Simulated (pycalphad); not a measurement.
**Phase fractions of Ta-64.8Ti (at.%)**

CALPHAD calculation (pycalphad, COST 507 light-alloy database (1999)), 1 atm. The database dates from 1999; later assessments differ in places, in temperatures and in the compounds included. Phase fractions are per mole of atoms. Diffusion is slow at the low end, where real alloys seldom reach equilibrium.

```csv
T (°C),liquid,bcc,hcp
2102,1.000,-,-
1952,0.200,0.800,-
677,-,1.000,-
527,-,0.494,0.506
377,-,0.400,0.600
227,-,0.368,0.632
```
